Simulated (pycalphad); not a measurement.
Source of the numbers: pycalphad with the COST 507 light-alloy database (1999); pressure 1 atm. These are 1990s assessments: newer ones move some temperatures and phases.

Ce-4.62Al (wt.%): equilibrium cooling sequence

| T (K) | phases above | phases below |
|---|---|---|
| 936.4 | liquid | AL_CEND3H + liquid |
| 857.5 | AL_CEND3H + liquid | AL_CEND3H + fcc |
| 523.1 | AL_CEND3H + fcc | AL_CEND3L + fcc |

Changes were sought between steps of 40 K, so a narrower field can be missed.

Database names, with the compositions (at.%) that they take in these runs: AL_CEND3H: Ce 75 Al 25; AL_CEND3L: Ce 75 Al 25.
